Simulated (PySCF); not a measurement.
BH3Na, SMILES [BH3-][Na], charge -1. Heavy atoms are numbered as in [BH3-:1][Na:2]. Hydrogens are named by the atom that carries them.

Geometry: B3LYP-D3(BJ)/def2-TZVPD.

Method: KT2/pcSseg-2 (PySCF).

GIAO shieldings, no solvent; atoms alike by connectivity are averaged. δ = σ(ref) − σ: ¹¹B against BF3 (σ = 89.2 ppm); ¹H against TMS (σ = 31.47 ppm), references at their B3LYP-D3(BJ)/def2-TZVP geometries, non-relativistic.

Computed chemical shifts:
```
nucleus     atoms  count  δ (ppm)
-------  --------  -----  -------
¹¹B      B1 (BH3)      1    -25.8
¹H        H on B1      3     3.25
```
